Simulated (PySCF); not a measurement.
Gas-phase reaction: 2 (CH₃)₃SiH + SiH₄ ⇌ 3 (CH₃)₂SiH₂

Energies from PySCF (xtb for GFN2), thermal terms from the rigid-rotor harmonic-oscillator model, ideal gas at 1 bar. † marks an energy on the PBE0/def2-TZVP geometry and frequencies; other levels use their own. MP2 and CCSD(T) freeze the core. 6-31G* has spherical d functions here. All species are closed-shell singlets. B3LYP is the form with VWN-RPA correlation. MP2 isn't extrapolated to the basis-set limit. CCSD(T) isn't extrapolated to the basis-set limit.

```
level               ΔH°(298 K), kJ
------------------  --------------
B3LYP/6-31G*                     1
B3LYP/def2-TZVP†                 1
CCSD(T)/def2-SVP†                7
GFN2-xTB                         0
M06-2X/def2-TZVP†                6
MP2/def2-SVP†                    …
PBE/def2-TZVP†                   …
PBE0/def2-TZVP                   …
r2SCAN/def2-TZVP†                5
ωB97M-V/def2-TZVP†               …
ωB97X-V/def2-TZVP†               6
```

Question: What belongs in the gaps?

Answer: 
- MP2/def2-SVP†, ΔH°(298 K), kJ: 7
- PBE/def2-TZVP†, ΔH°(298 K), kJ: 2
- PBE0/def2-TZVP, ΔH°(298 K), kJ: 2
- ωB97M-V/def2-TZVP†, ΔH°(298 K), kJ: 7
